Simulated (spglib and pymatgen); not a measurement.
## TiNi: one structure

TiNi: orthorhombic, a = 4.0860 Å, b = 2.8562 Å, c = 4.5868 Å, α = 90.00°, β = 90.00°, γ = 90.00°.

Q: Compute d for (012) and (133) and their interplanar angle.

A: d(012) = 1.788 Å, d(133) = 0.793 Å, angle between normals 22.2°; both lie in the zone [-3 2 -1].

Q: Give the spacings of the planes (211) and (2 2 -1) and the angle between them.

A: d(211) = 1.562 Å, d(2 2 -1) = 1.134 Å, angle between normals 39.2°; both lie in the zone [-3 4 2].

Q: Compute d for (013) and (210) and their interplanar angle.

A: d(013) = 1.348 Å, d(210) = 1.662 Å, angle between normals 74.1°; both lie in the zone [-3 6 -2].

Structure: Materials Project mp-603347, relaxed with DFT. (spglib and pymatgen; tolerance 0.01 Å.)
